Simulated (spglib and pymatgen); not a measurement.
An unreduced description of a crystal follows.

```xyz
28
Lattice="-10.7536 -4.1439 0.5514 6.9564 9.0545 4.1935 0.3698 -1.7441 -5.8964" Properties=species:S:1:pos:R:3 pbc="T T T"
O     -0.0843     1.9948    -0.0313
O     -2.2830     2.0276    -2.0290
O     -3.9480     0.8887    -0.4289
O     -6.2232    -1.3716    -1.2706
O     -1.7080    -0.5277    -1.2371
O      2.1910     4.2552     0.8104
O     -7.6545    -3.3224    -2.1509
O      3.6223     6.2060     1.6908
O     -1.3795    -0.8881    -4.3276
O     -3.7908     0.1474    -2.9350
O     -2.3243     3.4112     0.7769
O     -5.8812    -0.3421     1.6641
O      1.8490     3.2257    -2.1242
O      0.1283     0.9920    -3.4216
O     -7.8117    -2.5811     0.3551
O      3.7795     5.4647    -0.8153
Si     3.7252     4.8762     0.7229
Si    -1.1620     2.3519     1.1631
Si    -7.7574    -1.9927    -1.1831
Si    -2.8703     0.5317    -1.6233
V      7.0238     7.1690    -1.3573
V      6.8389     8.0410     1.5909
V      5.0834     4.7439    -2.3705
V      2.0077     0.5394    -4.5375
V      1.6470     5.0970    -1.0816
V      1.4621     5.9690     1.8666
V     -3.4101    -1.4946    -4.2756
V     -0.2523     2.6341    -2.0810
```

Task: Find the space group, the conventional cell and the occupied Wyckoff positions.

Result: Orthorhombic, point group mmm, Pearson symbol oP28; the primitive cell holds 28 atoms. Sites, in one of the equivalent choices of origin:

Space group Pnma (No. 62); a = 10.489 Å, b = 6.160 Å, c = 4.806 Å, α = 90.00°, β = 90.00°, γ = 90.00°

| atom | site | symmetry | x | y | z |
|---|---|---|---|---|---|
| V | 4a | -1 | 0.0000 | 0.0000 | 0.0000 |
| V | 4c | .m. | 0.2253 | 0.7500 | 0.4940 |
| Si | 4c | .m. | 0.0958 | 0.2500 | 0.4286 |
| O | 4c | .m. | 0.4510 | 0.2500 | 0.2096 |
| O | 4c | .m. | 0.0948 | 0.2500 | 0.7655 |
| O | 8d | 1 | 0.1623 | 0.0375 | 0.2793 |

The structure is the DFT-relaxed one (GGA, GGA+U or r2SCAN) of Materials Project entry mp-772047. Analysis: spglib and pymatgen, 0.01 Å.
